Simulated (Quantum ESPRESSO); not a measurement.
# Input and output of a self-consistent single point for Cs (Im-3m, 1 atom in the cell) (Quantum ESPRESSO)

Level of theory: PBEsol, PseudoDojo standard norm-conserving (PBESOL) pseudopotentials (plane waves; Quantum ESPRESSO 7.5).

This input was run:

```fortran
&control
  calculation = 'scf'
  prefix = 'run'
  outdir = './work'
  pseudo_dir = './'
  tprnfor = .true.
  tstress = .true.
/
&system
  ibrav = 0
  nat = 1
  ntyp = 1
  ecutwfc = 50
  occupations = 'smearing'
  smearing = 'gauss'
  degauss = 0.0073499
/
&electrons
  conv_thr = 1.0d-8
  mixing_beta = 0.7
/
ATOMIC_SPECIES
Cs   132.9055  Cs.upf
ATOMIC_POSITIONS crystal
Cs    0.000000000    0.000000000    0.000000000
K_POINTS automatic
5 5 5  0 0 0
CELL_PARAMETERS bohr
  -5.734846357     5.734846357     5.734846357
   5.734846357    -5.734846357     5.734846357
   5.734846357     5.734846357    -5.734846357
```

The program printed (abridged):

```
     Message from routine setup:
     using ibrav=0 with symmetry is DISCOURAGED, use correct ibrav instead
     G-vector sticks info
     --------------------
     sticks:   dense  smooth     PW     G-vecs:    dense   smooth      PW
     Sum        1489    1489    411                36273    36273    5425

     bravais-lattice index     =            0
     lattice parameter (alat)  =       9.9330  a.u.
     unit-cell volume          =     754.4411 (a.u.)^3
     number of atoms/cell      =            1
     number of atomic types    =            1
     number of electrons       =         9.00
     number of Kohn-Sham states=            9
     kinetic-energy cutoff     =      50.0000  Ry
     charge density cutoff     =     200.0000  Ry
     scf convergence threshold =      1.0E-08
     mixing beta               =       0.7000
     number of iterations used =            8  plain     mixing
     Exchange-correlation= PBESOL
                           (   1   4  10   8   0   0   0)

     crystal axes: (cart. coord. in units of alat)
               a(1) = (  -0.577350   0.577350   0.577350 )
               a(2) = (   0.577350  -0.577350   0.577350 )
               a(3) = (   0.577350   0.577350  -0.577350 )

     reciprocal axes: (cart. coord. in units 2 pi/alat)
               b(1) = (  0.000000  0.866025  0.866025 )
               b(2) = (  0.866025  0.000000  0.866025 )
               b(3) = (  0.866025  0.866025  0.000000 )

     ./Cs.upf
     Pseudo is Norm-conserving + core correction, Zval =  9.0
     Using radial grid of 2384 points,  8 beta functions with:

     atomic species   valence    mass     pseudopotential
     Cs                9.00   132.90550     Cs( 1.00)

     48 Sym. Ops., with inversion, found

   Cartesian axes

     site n.     atom                  positions (alat units)
         1        Cs     tau(   1) = (   0.0000000   0.0000000   0.0000000  )

     number of k points=    10  Gaussian smearing, width (Ry)=  0.0073
                       cart. coord. in units 2pi/alat
        k(    1) = (   0.0000000   0.0000000   0.0000000), wk =   0.0160000
        k(    2) = (   0.1732051   0.1732051   0.0000000), wk =   0.1920000
        k(    3) = (   0.3464102   0.3464102   0.0000000), wk =   0.1920000
   [... 7 lines left out ...]

     Dense  grid:    36273 G-vectors     FFT dimensions: (  45,  45,  45)

     Initial potential from superposition of free atoms

     starting charge       8.9635, renormalised to       9.0000

     Self-consistent Calculation

     iteration #  1     ecut=    50.00 Ry     beta= 0.70
     Davidson diagonalization with overlap
     ethr =  1.00E-02,  avg # of iterations =  7.6

     Threshold (ethr) on eigenvalues was too large:
     Diagonalizing with lowered threshold

     Davidson diagonalization with overlap
     ethr =  1.67E-05,  avg # of iterations = 11.2

     total energy              =     -46.74219988 Ry
     estimated scf accuracy    <       0.00152384 Ry

     iteration #  2     ecut=    50.00 Ry     beta= 0.70
     Davidson diagonalization with overlap
     ethr =  1.69E-05,  avg # of iterations =  2.0

     total energy              =     -46.74253146 Ry
     estimated scf accuracy    <       0.00007116 Ry

     iteration #  3     ecut=    50.00 Ry     beta= 0.70
     Davidson diagonalization with overlap
     ethr =  7.91E-07,  avg # of iterations =  3.9

     total energy              =     -46.74254325 Ry
     estimated scf accuracy    <       0.00000573 Ry

     iteration #  4     ecut=    50.00 Ry     beta= 0.70
     Davidson diagonalization with overlap
     ethr =  6.36E-08,  avg # of iterations =  1.8

     total energy              =     -46.74254382 Ry
     estimated scf accuracy    <       0.00000006 Ry

     iteration #  5     ecut=    50.00 Ry     beta= 0.70
     Davidson diagonalization with overlap
     ethr =  7.20E-10,  avg # of iterations =  4.3

     End of self-consistent calculation

          k = 0.0000 0.0000 0.0000 (  4537 PWs)   bands (ev):

   -21.5594  -8.2664  -8.2664  -8.2664   0.5727   4.8043   4.8043   4.8043
     5.6964

          k = 0.1732 0.1732 0.0000 (  4494 PWs)   bands (ev):

   -21.5567  -8.3204  -8.2839  -8.2665   1.0108   4.2772   4.4172   5.2516
     5.4777

   [... 8 blocks of this kind left out ...]

     the Fermi energy is     2.3426 ev

!    total energy              =     -46.74254389 Ry
     estimated scf accuracy    <          6.4E-09 Ry
     smearing contrib. (-TS)   =      -0.00070658 Ry
     internal energy E=F+TS    =     -46.74183732 Ry

     The total energy is F=E-TS. E is the sum of the following terms:
     one-electron contribution =     -17.34398693 Ry
     hartree contribution      =       9.88103294 Ry
     xc contribution           =     -13.57828980 Ry
     ewald contribution        =     -25.70059352 Ry

     convergence has been achieved in   5 iterations

     Forces acting on atoms (cartesian axes, Ry/au):

     atom    1 type  1   force =     0.00000000    0.00000000    0.00000000

     Total force =     0.000000     Total SCF correction =     0.000000

          total   stress  (Ry/bohr**3)                   (kbar)     P=       -0.71
  -0.00000485   0.00000000   0.00000000           -0.71        0.00        0.00
   0.00000000  -0.00000485   0.00000000            0.00       -0.71        0.00
   0.00000000   0.00000000  -0.00000485            0.00        0.00       -0.71

   JOB DONE.
```

The run converged in 5 iterations.

The starting cell has typed, rounded lattice constants, without a prior relaxation at this level. Its lattice was rescaled by up to half a per cent.
